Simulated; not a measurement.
## A self-consistent single point of Y2SiO5 (P1, 32 atoms in the cell) with the unnamed code

Computed with LDA (PW92), default PAW files made with PBE (plane waves; the unnamed code).

Input as run:

Input for the unnamed code:
```yaml
# Y2SiO5
crystal:
  lattice:
    - [7.295000, -3.410000, 0.000000]
    - [7.295000, 3.410000, 0.000000]
    - [-5.613625, 0.000000, 8.897057]
  atoms:
    - { symbol: Y, position_ang: [2.391974, -1.641049, 8.654176] }
    - { symbol: Y, position_ang: [3.762485, -1.652288, 4.711855] }
    - { symbol: Y, position_ang: [6.574636, 1.642444, 0.258415] }
    - { symbol: Y, position_ang: [5.206201, 1.592906, 4.160575] }
    - { symbol: Y, position_ang: [1.457944, 0.819672, 5.897432] }
    - { symbol: Y, position_ang: [4.739866, 0.813984, 7.425190] }
    - { symbol: Y, position_ang: [7.512373, -0.792470, 2.956955] }
    - { symbol: Y, position_ang: [4.287180, -0.809173, 1.458931] }
    - { symbol: Si, position_ang: [8.018559, 0.596358, 6.205644] }
    - { symbol: Si, position_ang: [-1.865170, 0.586162, 7.129363] }
    - { symbol: Si, position_ang: [0.969091, -0.585835, 2.718843] }
    - { symbol: Si, position_ang: [10.834788, -0.579281, 1.743903] }
    - { symbol: O, position_ang: [1.704775, -1.477355, 5.910813] }
    - { symbol: O, position_ang: [4.413244, -1.448919, 7.431703] }
    - { symbol: O, position_ang: [7.251524, 1.449076, 2.985817] }
    - { symbol: O, position_ang: [4.559168, 1.449039, 1.477890] }
    - { symbol: O, position_ang: [8.502165, 0.071010, 7.459533] }
    - { symbol: O, position_ang: [-2.326422, 0.064500, 5.829005] }
    - { symbol: O, position_ang: [0.501960, -0.073949, 1.381010] }
    - { symbol: O, position_ang: [11.316253, -0.002080, 3.060196] }
    - { symbol: O, position_ang: [6.494831, 0.886389, 6.048495] }
    - { symbol: O, position_ang: [-0.323841, 0.864800, 7.320623] }
    - { symbol: O, position_ang: [2.481071, -0.917290, 2.934801] }
    - { symbol: O, position_ang: [9.267861, -0.851228, 1.553302] }
    - { symbol: O, position_ang: [8.497777, -0.628231, 5.312602] }
    - { symbol: O, position_ang: [-2.323101, -0.657151, 8.063207] }
    - { symbol: O, position_ang: [0.465226, 0.651293, 3.610008] }
    - { symbol: O, position_ang: [11.288219, 0.640340, 0.868664] }
    - { symbol: O, position_ang: [2.562482, 0.565924, 7.945188] }
    - { symbol: O, position_ang: [3.621021, 0.580089, 5.367737] }
    - { symbol: O, position_ang: [6.405844, -0.582813, 0.943595] }
    - { symbol: O, position_ang: [5.372033, -0.574871, 3.527443] }
basis:
  ecutwfc: 420.0
kpoints:
  mp_grid: { grid: [3, 3, 2], shift: [0.5, 0.5, 0.5] }
hamiltonian:
  xc: lda
  pseudopotentials: { kind: paw }
scf:
  occupations: { method: cold, width: 0.1 }
output:
  forces: true
  eigenvalues: true
  stress: true
```

The program printed (abridged):

```
WARN dft: RAYON_NUM_THREADS=1 ignored (pool sized by the plan → 1); use --threads N
Pseudopotentials: kind: paw
Pseudopotential: Y, paw, valence charge 11
Pseudopotential: Si, paw, valence charge 4
Pseudopotential: O, paw, valence charge 6
Crystal: 32 atoms, lattice volume = 442.645 Å³
Basis set: ecut = 420 eV, 8625 PW (Γ)
Bands: 144, of which v1, the nominal top of the filled ones, is band 112 counted from 1 (111 counted from 0)
Symmetry: 1 space group operations
Space group: P1 (ITA 1), of the structure as read, at distance tolerance 7.6e-5 Å
k-points: 9 of 18 (time reversal used)
PAW frozen core: Y, regenerated for the run's functional, and the local potential with it
PAW frozen core: Si, regenerated for the run's functional, and the local potential with it
PAW frozen core: O, regenerated for the run's functional, and the local potential with it
Initial density: superposition of atomic densities (neutral atoms: chi_scale 0, normalization atom), corrected by the library's trained network
Initial wavefunctions: pseudopotential atomic-orbital guess
Eigensolver: davidson
Functional: x = slater, c = lda
SCF iter   1: F=—  HF=-43559.616832 eV  |F-HF|=—  |Δ(HF+E_count)|=         —  Δρ=1.48e-2  dr2=9.00e-1  ethr=1.77e-3  ⟨swp⟩=6.2  Hψ=5371  notcnv=0
all-band conjugate gradients solve this SCF's bands
preconditioner: auto → Resta (q_TF=auto, 2.436 Å⁻¹)
SCF iter   2: F=—  HF=-43559.396378 eV  |F-HF|=—  |Δ(HF+E_count)|=   2.20e-1  S|Δr|=    0.00e0  Δρ=4.82e-3  dr2=4.05e-2  ethr=4.02e-4  ⟨swp⟩=2.0  Hψ=2098  notcnv=0  defer=241
SCF iter   3: F=—  HF=-43559.386512 eV  |F-HF|=—  |Δ(HF+E_count)|=   9.87e-3  S|Δr|=    0.00e0  Δρ=2.07e-3  dr2=1.03e-2  ethr=1.81e-5  ⟨swp⟩=2.0  Hψ=1631  notcnv=0  defer=241
SCF iter   4: F=—  HF=-43559.384897 eV  |F-HF|=—  |Δ(HF+E_count)|=   1.62e-3  S|Δr|=    0.00e0  Δρ=1.14e-3  dr2=4.95e-3  ethr=4.58e-6  ⟨swp⟩=2.0  Hψ=1631  notcnv=0  defer=241
SCF iter   5: F=—  HF=-43559.383774 eV  |F-HF|=—  |Δ(HF+E_count)|=   1.12e-3  S|Δr|=    0.00e0  Δρ=1.58e-4  dr2=1.33e-4  ethr=2.21e-6  ⟨swp⟩=2.0  Hψ=1631  notcnv=0  defer=241
SCF iter   6: F=—  HF=-43559.383791 eV  |F-HF|=—  |Δ(HF+E_count)|=   1.72e-5  S|Δr|=    0.00e0  Δρ=7.69e-5  dr2=2.34e-5  ethr=5.93e-8  ⟨swp⟩=2.0  Hψ=1739  notcnv=0  defer=241
SCF iter   7: F=—  HF=-43559.383742 eV  |F-HF|=—  |Δ(HF+E_count)|=   4.92e-5  S|Δr|=    0.00e0  Δρ=2.53e-5  dr2=2.70e-6  ethr=1.04e-8  ⟨swp⟩=2.0  Hψ=1729  notcnv=0  defer=240
SCF iter   8: F=—  HF=-43559.383742 eV  |F-HF|=—  |Δ(HF+E_count)|=   1.91e-7  S|Δr|=    0.00e0  Δρ=8.02e-6  dr2=3.67e-7  ethr=1.21e-9  ⟨swp⟩=2.0  Hψ=1631  notcnv=0  defer=240
SCF iter   9: F=—  HF=-43559.383742 eV  |F-HF|=—  |Δ(HF+E_count)|=   1.15e-7  S|Δr|=    0.00e0  Δρ=7.66e-6  dr2=2.19e-7  ethr=4.46e-11  ⟨swp⟩=10.9  Hψ=5964  notcnv=0
SCF iter  10: F=-43559.383742 eV  HF=-43559.383742 eV  |F-HF|=1.67e-9  |Δ(HF+E_count)|=   4.17e-8  S|Δr|=    0.00e0  Δρ=1.28e-6  dr2=8.09e-9  ethr=4.46e-11  ⟨swp⟩=2.0  Hψ=3905  notcnv=0
SCF 1 converged in 10 iterations: F = -43559.383742 eV  dr2 = 8.09e-9
SCF converged after 10 iterations
Stability not checked (fill_not_monotonic)
Free energy (F): -43559.383742 eV
Harris-Foulkes:  -43559.383742 eV  (|F-HF|=1.67e-9)
Internal energy: -43559.383742 eV  (E = F + TS)
E sigma→0 (E₀):  -43559.383742 eV
Fermi energy:    8.619681 eV
Step filling:    the computed levels leave a gap of 4.5479 eV = 45.5 smearing widths
--- Per-component energies (eV) ---
  E_band       = -1107.499013
  E_kinetic    = 6158.614971
  E_local      = -12969.568892  (includes V_loc(G=0)·N_el)
  E_nonlocal   = 1536.085748
  E_hartree    = 4525.841808
  E_xc         = -3066.197646
  E_vxc        = -3671.674524  (∫ρ·V_xc dr)
  E_paw        = -26693.534563  (= ΣΔE_a)
  E_vpaw       = -1212.692937  (= ΣTr[D̂ρ^β])
  E_aug_tail   = 0.051119  (compensation charges beyond the density's cutoff)
  E_ewald      = -13055.588727
  E_core_change = 4.912439  (= ΣΔE_core)
  E_smearing   = 0.000000  (= −TS)
  E_closure    = -0.000000  (closes the sum)
  Σ components = -43559.383742   (vs F -43559.383742, Δ=0.00e0)
--- Forces (eV/Å), atoms counted from 1 ---
  atom   1  Y      0.18745099     0.24624418    -0.73598223
  atom   2  Y     -0.12314683     0.16049271     0.35040058
  atom   3  Y      0.22954422    -0.27638920    -0.03273023
  atom   4  Y      0.04070785     0.19374101    -0.01305060
  atom   5  Y      0.67838747    -1.50313419     0.02421162
  atom   6  Y     -1.04170550    -1.59066454    -0.01169725
   [... 21 lines left out ...]
  atom  28  O      0.10666312     0.34044294    -4.38843056
  atom  29  O     -0.99928730     0.36186501     0.38777083
  atom  30  O      0.73083675     0.21019784    -0.14042067
  atom  31  O      0.88597972    -0.20587134    -0.29032683
  atom  32  O     -0.82770560    -0.26279132    -0.00325485
  max |Σ_I F_I| component: 9.80e-6 eV/Å
--- Stress (GPa, compression-positive) ---
       -5.407565      -0.056121       2.643961
       -0.056121      -3.271576      -0.445353
        2.643961      -0.445353       7.959669
  P = ⅓ Tr σ = -0.2398 GPa (-2.398 kbar)
  The stress holds the Pulay correction. Without it, at fixed plane waves, as pw.x and ABINIT print it: P = -0.9530 GPa
--- Band table (eV; the first three rows and the last of 9) ---
  k-point 0: bands = ["-33.8942", "-33.7627", "-33.7184", "-33.6435", "-33.2052", "-33.0692", "-33.0306", "-33.0015", "-14.4195", "-14.3416", "-14.3162", "-14.2410", "-14.2089", "-14.1511", "-14.1085", "-14.0401", "-13.9936", "-13.9570", "-13.9258", [...]
  k-point 1: bands = ["-33.8942", "-33.7627", "-33.7184", "-33.6435", "-33.2052", "-33.0691", "-33.0307", "-33.0015", "-14.4386", "-14.3675", "-14.3114", "-14.2388", "-14.2090", "-14.1451", "-14.0982", "-14.0309", "-13.9873", "-13.9392", "-13.9168", [...]
  k-point 2: bands = ["-33.8938", "-33.7632", "-33.7175", "-33.6443", "-33.2052", "-33.0692", "-33.0307", "-33.0015", "-14.4047", "-14.3396", "-14.2995", "-14.2867", "-14.1948", "-14.1550", "-14.1354", "-14.0792", "-14.0464", "-13.9319", "-13.9179", [...]
  k-point 8: bands = ["-33.8942", "-33.7627", "-33.7184", "-33.6435", "-33.2052", "-33.0692", "-33.0306", "-33.0015", "-14.4245", "-14.3430", "-14.3285", "-14.2367", "-14.2007", "-14.1363", "-14.1062", "-14.0396", "-13.9967", "-13.9515", "-13.9171", [...]
```

The run converged in 10 iterations.

The starting cell comes from a database of published, mostly measured structures (it also holds non-ambient and calculated ones), without a prior relaxation at this level. Its atoms were displaced at random from the sites of space group no. 15. Forces in this geometry exceed 1 eV/Å. The unnamed code's pressure includes its estimate of the finite-basis (Pulay) stress. Without the estimate this run gives -0.95 GPa. The shifted mesh does not hold Γ, so a gap read on it misses any band edge there.

Cost on one core of a shared machine: roughly 60 s.
